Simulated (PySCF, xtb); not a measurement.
Al(F)2(NMe2) (C₂H₆AlF₂N), SMILES C[N](C)[Al]([F])[F].

GFN2-xTB run with xtb 6.7.1 at its own geometry gives an orbital gap of 2.54 eV and a dipole moment of 3.01 D.

Geometry optimised at B3LYP-D3(BJ)/def2-SVP. The structure was generated by enumeration; whether it is a known compound was not checked. The values are those of a single conformer.

**Question.** What does PBE/def2-TZVP (PySCF) give? (Estimate from the structure and the level; the computed values follow.)

**Answer.** gap 3.97 eV (levels -5.52 and -1.55 eV), dipole 2.33 D.
